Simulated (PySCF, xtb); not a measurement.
Homolysis of single bonds, series SiF3-X. Isolated molecules, 0 K electronic values unless said otherwise. One relaxed conformer stands for each flexible species; it need not be the lowest. Strings in code marks are SMILES.

Quantity: homolytic bond dissociation enthalpy at 298 K (no spin–orbit term), in kcal/mol. Enthalpy corrections at 298 K come from GFN2-xTB frequencies (xtb).

Level 1: B3LYP/6-31G* // r2SCAN-D4/def2-TZVP (PySCF)
Level 2: BP86/6-31G* // r2SCAN-D4/def2-TZVP (PySCF)
Level 3: M06-2X/6-31G* // r2SCAN-D4/def2-TZVP (PySCF)
Level 4: PBE/6-31G* // r2SCAN-D4/def2-TZVP (PySCF)

| species | level 2 | level 3 | level 4 |
|---|---|---|---|
| F–Si bond of `F[Si](F)(F)S`, giving `F[Si](F)S` (F–Si–S–H torsion 62°) and `[F]` | 155.4 | 157.8 | 156.7 |
| Si–Br bond of `F[Si](F)(F)Br`, giving `F[Si](F)F` and `[Br]` | 99.2 | 97.4 | 100.9 |
| F–Si bond of `F[Si](F)(F)Br`, giving `F[Si](F)Br` and `[F]` | 154.3 | 156.6 | 155.6 |
| F–Si bond of `F[SiH](F)F`, giving `F[SiH]F` and `[F]` | 159.7 | 161.6 | 160.6 |
| F–Si bond of `F[Si](F)(F)[SeH]`, giving `F[Si](F)[SeH]` (F–Si–Se–H torsion 62°) and `[F]` | 153.8 | 156.3 | 155.2 |
| Si–F bond of `B[Si](F)(F)F`, giving `B[Si](F)F` and `[F]` | 145.1 | 150.5 | 145.7 |
| Si–Al bond of `F[Si](F)(F)[AlH2]`, giving `F[Si](F)F` and `[AlH2]` | 72.4 | 73.7 | 73.6 |
| C–Si bond of `C[Si](F)(F)F`, giving `F[Si](F)F` and `[CH3]` | 99.0 | 104.2 | 101.0 |

Question: What does level 1 give for each?

Answer: 
- F–Si bond of `F[Si](F)(F)S`, giving `F[Si](F)S` (F–Si–S–H torsion 62°) and `[F]`: 154.1
- Si–Br bond of `F[Si](F)(F)Br`, giving `F[Si](F)F` and `[Br]`: 97.5
- F–Si bond of `F[Si](F)(F)Br`, giving `F[Si](F)Br` and `[F]`: 153.0
- F–Si bond of `F[SiH](F)F`, giving `F[SiH]F` and `[F]`: 158.2
- F–Si bond of `F[Si](F)(F)[SeH]`, giving `F[Si](F)[SeH]` (F–Si–Se–H torsion 62°) and `[F]`: 152.4
- Si–F bond of `B[Si](F)(F)F`, giving `B[Si](F)F` and `[F]`: 146.7
- Si–Al bond of `F[Si](F)(F)[AlH2]`, giving `F[Si](F)F` and `[AlH2]`: 73.9
- C–Si bond of `C[Si](F)(F)F`, giving `F[Si](F)F` and `[CH3]`: 99.5
